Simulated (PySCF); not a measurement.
Lowest empty level (eV) of eight silicon and germanium compounds: PBE beside B3LYP, computed with PySCF for isolated molecules in the bases named; differences from unrounded values. The eight are the first of their class met in an unordered collection, after screening for sound electronic states; none was chosen by its value. Each molecule has one DFT geometry for both levels.

```tsv
molecule	basis	B3LYP
(silylamino)silyloxymethane (CH9NOSi2), SMILES CO[SiH2]N[SiH3]	def2-TZVP	-0.06
difluoromethyl(methyl)silane (C2H6F2Si), SMILES C[SiH2]C(F)F	def2-TZVP	0.21
CH₈ClNSi₃, SMILES N[Si@@]1(Cl)C[SiH2][SiH2]1	def2-TZVP	-0.66
CH5BrO2Si, SMILES [Si](O)(Br)(C)O	def2-TZVP	0.14
C2H4F2Si2, SMILES [SiH2](F)[Si@@H](F)C#C	def2-TZVP	-1.53
C3H12OSi2, SMILES [SiH2](C)OC[SiH2]C	def2-TZVP	0.34
Ge(F)3(NCO) (CF3GeNO), SMILES [F][Ge]([F])([F])[N]=C=O	def2-TZVP	-1.90
C₂H₃ClO₂Si, SMILES C1O[SiH](OC=1)Cl	def2-TZVP	-0.03
```

### Question
Estimate the PBE values and say how PBE differs from B3LYP over the set. (The exact figures need the calculation; the answer reports its results.)

### Answer

```
molecule                                                          PBE  difference
--------------------------------------------------------------  -----  ----------
(silylamino)silyloxymethane (CH9NOSi2), SMILES CO[SiH2]N[SiH3]  -0.69       -0.63
difluoromethyl(methyl)silane (C2H6F2Si), SMILES C[SiH2]C(F)F    -0.33       -0.53
CH₈ClNSi₃, SMILES N[Si@@]1(Cl)C[SiH2][SiH2]1                    -1.39       -0.73
CH5BrO2Si, SMILES [Si](O)(Br)(C)O                               -0.39       -0.53
C2H4F2Si2, SMILES [SiH2](F)[Si@@H](F)C#C                        -2.24       -0.71
C3H12OSi2, SMILES [SiH2](C)OC[SiH2]C                            -0.33       -0.67
Ge(F)3(NCO) (CF3GeNO), SMILES [F][Ge]([F])([F])[N]=C=O          -2.63       -0.74
C₂H₃ClO₂Si, SMILES C1O[SiH](OC=1)Cl                             -0.75       -0.72
```
PBE lies below B3LYP in 8 and above it in 0 of the eight; the mean signed difference is -0.66 and the largest -0.74 eV.
